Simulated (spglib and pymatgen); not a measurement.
```
MnRu3
1.0
    5.38906     0.00000     0.00000
   -2.69453     4.66706     0.00000
    0.00000     0.00000     4.30520
Mn Ru
2 6
Direct
  0.66667   0.33333   0.25000
  0.33333   0.66667   0.75000
  0.83249   0.16751   0.75000
  0.16751   0.83249   0.25000
  0.66498   0.83249   0.25000
  0.33502   0.16751   0.75000
  0.83249   0.66498   0.75000
  0.16751   0.33502   0.25000
```

Compute the reciprocal basis b1, b2, b3 (a_i·b_j = 2π δ_ij).

rows in 1/Å:
```
1.1659  0.6731  0.0000
0.0000  1.3463  0.0000
0.0000  0.0000  1.4594
```

Zone volume 2.291 Å⁻³.

Reduce the Γ-centred 12×12×8 Monkhorst–Pack mesh by symmetry and time reversal: how many points are left?

95 of 1152.

Coordinates from mp-865045 of the Materials Project (computed, not measured). By spglib and pymatgen, symprec 0.01 Å.
